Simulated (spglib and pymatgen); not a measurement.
Simulated powder pattern, Cu Kα1, λ = 1.54056 Å (kinematic, ideal powder, no thermal factors, no anomalous dispersion; the 14 strongest lines at most, above 1 %, up to 2θ = 90°):

```csv
2θ (°),I/Imax (%)
14.05,46
23.03,100
27.08,27
28.31,27
32.80,88
35.84,12
40.46,48
47.07,60
53.03,22
58.56,20
63.77,25
73.59,12
78.30,25
87.52,20
```

Task: Which structure gives this pattern?
(A) Rb2NaSmCl6, Fm-3m (No. 225), a = b = c = 10.9122 Å, α = β = γ = 90.00°
(B) Rb2NaCeCl6, Fm-3m (No. 225), a = b = c = 11.0090 Å, α = β = γ = 90.00°
(C) Rb2LiSmCl6, Fm-3m (No. 225), a = b = c = 10.5867 Å, α = β = γ = 90.00°

Result: A, Rb2NaSmCl6, Fm-3m (No. 225), a = b = c = 10.9122 Å, α = β = γ = 90.00°

Other candidates: Rb2NaCeCl6, DFT-relaxed, Materials Project mp-1110704; Rb2LiSmCl6, DFT-relaxed, Materials Project mp-1113973.

The structure is the DFT-relaxed one (GGA, GGA+U or r2SCAN) of Materials Project entry mp-1114014. By spglib and pymatgen, symprec 0.01 Å.
